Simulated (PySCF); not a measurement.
C3H6F2. Atoms are numbered in the order given.

```xyz
11

C     -1.7075    -0.4822     0.0000
C     -0.8131     0.7560     0.0000
C      0.6621     0.4193     0.0000
F      0.9811    -0.3246    -1.0983
F      0.9811    -0.3246     1.0983
H     -1.5159    -1.1005     0.8895
H     -2.7700    -0.1976     0.0000
H     -1.5159    -1.1005    -0.8895
H     -1.0086     1.3841    -0.8851
H     -1.0086     1.3841     0.8851
H      1.3104     1.3142     0.0000
```

Coordinates come from a B3LYP-D3(BJ)/def2-SVP optimisation. One conformer was computed; it need not be the lowest.

Computed with B3LYP-D3(BJ)/def2-SVP run with PySCF.

Frequencies are harmonic and unscaled.

Task: List the normal modes with their intensities. (Estimate from the structure and the level; the computed values follow.)

Result: 
| mode | ν (cm⁻¹) | IR (km/mol) | Raman (Å⁴/amu) | depolarisation | moving atoms (share of kinetic energy) |
|---|---|---|---|---|---|
| 1 | 114 | 0.2 | 0.1 | 0.75 | F 38 %, H 36 %, C 26 % |
| 2 | 225 | 0.0 | 0.1 | 0.75 | H 84 %, F 13 % |
| 3 | 253 | 5.8 | 0.1 | 0.17 | C 46 %, F 31 %, H 23 % |
| 4 | 394 | 0.0 | 0.2 | 0.75 | F 43 %, H 36 %, C 21 % |
| 5 | 508 | 5.7 | 1.2 | 0.75 | F 72 %, C 21 % |
| 6 | 688 | 6.6 | 1.0 | 0.53 | C 42 %, F 36 %, H 22 % |
| 7 | 792 | 0.0 | 0.2 | 0.75 | H 81 %, C 14 % |
| 8 | 876 | 9.4 | 9.2 | 0.13 | C 69 %, H 26 % |
| 9 | 995 | 22.2 | 4.6 | 0.75 | H 61 %, C 29 %, F 9 % |
| 10 | 1018 | 100.6 | 4.1 | 0.75 | H 44 %, C 32 %, F 24 % |
| 11 | 1113 | 23.3 | 2.7 | 0.52 | C 60 %, H 39 % |
| 12 | 1161 | 72.5 | 1.0 | 0.75 | C 51 %, H 38 %, F 11 % |
| 13 | 1168 | 82.0 | 2.8 | 0.55 | C 49 %, H 27 %, F 24 % |
| 14 | 1285 | 7.9 | 12.0 | 0.75 | H 85 %, C 13 % |
| 15 | 1374 | 0.7 | 1.2 | 0.74 | H 77 %, C 23 % |
| 16 | 1394 | 25.7 | 3.0 | 0.52 | H 52 %, C 48 % |
| 17 | 1403 | 31.3 | 3.3 | 0.75 | H 80 %, C 19 % |
| 18 | 1416 | 24.0 | 4.1 | 0.70 | H 73 %, C 27 % |
| 19 | 1453 | 5.6 | 14.0 | 0.75 | H 91 %, C 9 % |
| 20 | 1468 | 2.7 | 15.5 | 0.75 | H 97 % |
| 21 | 1488 | 17.6 | 9.6 | 0.75 | H 93 % |
| 22 | 3044 | 4.6 | 67.3 | 0.46 | H 94 % |
| 23 | 3047 | 19.0 | 107.8 | 0.01 | H 97 % |
| 24 | 3061 | 68.5 | 159.8 | 0.08 | H 92 % |
| 25 | 3093 | 10.0 | 96.6 | 0.75 | H 90 %, C 10 % |
| 26 | 3132 | 16.0 | 70.9 | 0.72 | H 90 %, C 10 % |
| 27 | 3136 | 17.3 | 32.6 | 0.75 | H 90 %, C 10 % |
